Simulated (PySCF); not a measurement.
Gas-phase reaction: Al2H6 + H2 + 2 NH2 ⇌ 2 AlH3.NH3

Computed with PySCF and rigid-rotor harmonic-oscillator thermochemistry at 1 bar. † marks an energy on the PBE0/def2-TZVP geometry and frequencies; other levels use their own. CCSD(T) freezes the core. Open shells (unrestricted): NH2 (multiplicity 2); the rest are closed-shell singlets. Adducts (AlH3.NH3) have no counterpoise correction, and HF, PBE, BLYP, B3LYP and PBE0 lack dispersion. Al2H6, AlH3.NH3: computed as isolated molecules; such fragments, hydroxides, amides, oligomers or adducts are transient or little studied in the gas. CCSD(T) isn't extrapolated to the basis-set limit; its ΔH°(298 K) is -553.5 kJ in def2-SVP and -535.7 kJ in def2-TZVPP. The harmonic model lacks anharmonicity and excited electronic states, which grow with temperature; levels with a mode under 35 cm⁻¹ are left out.

```json
[
 {"level": "CCSD(T)/def2-SVP†", "ΔE electronic, kJ": "-608", "ΔH°(298 K), kJ": "-553", "ΔS°(298 K), J/K": "-255", "ΔG°(600 K), kJ": "-398"},
 {"level": "CCSD(T)/def2-TZVPP†", "ΔE electronic, kJ": "-590", "ΔH°(298 K), kJ": "-536", "ΔS°(298 K), J/K": "-255", "ΔG°(600 K), kJ": "-381"},
 {"level": "HF/def2-TZVP†", "ΔE electronic, kJ": "-450", "ΔH°(298 K), kJ": "-396", "ΔS°(298 K), J/K": "-255", "ΔG°(600 K), kJ": "-241"},
 {"level": "PBE0/def2-QZVP†", "ΔE electronic, kJ": "-588", "ΔH°(298 K), kJ": "-533", "ΔS°(298 K), J/K": "-255", "ΔG°(600 K), kJ": "-378"},
 {"level": "PBE0/def2-SVP†", "ΔE electronic, kJ": "-631", "ΔH°(298 K), kJ": "-576", "ΔS°(298 K), J/K": "-255", "ΔG°(600 K), kJ": "-421"},
 {"level": "PBE0/def2-TZVP", "ΔE electronic, kJ": "-590", "ΔH°(298 K), kJ": "-535", "ΔS°(298 K), J/K": "-255", "ΔG°(600 K), kJ": "-380"},
 {"level": "r2SCAN/def2-TZVP†", "ΔE electronic, kJ": "-569", "ΔH°(298 K), kJ": "-514", "ΔS°(298 K), J/K": "-255", "ΔG°(600 K), kJ": "-359"},
 {"level": "LDA/def2-TZVP†", "ΔE electronic, kJ": "-717", "ΔH°(298 K), kJ": "-662", "ΔS°(298 K), J/K": "-255", "ΔG°(600 K), kJ": "-507"},
 {"level": "ωB97M-V/def2-TZVP†", "ΔE electronic, kJ": "-609", "ΔH°(298 K), kJ": "-554", "ΔS°(298 K), J/K": "-255", "ΔG°(600 K), kJ": "-399"}
]
```
ΔH° is lowest at LDA/def2-TZVP† and highest at HF/def2-TZVP†. No reference value is set beside these.
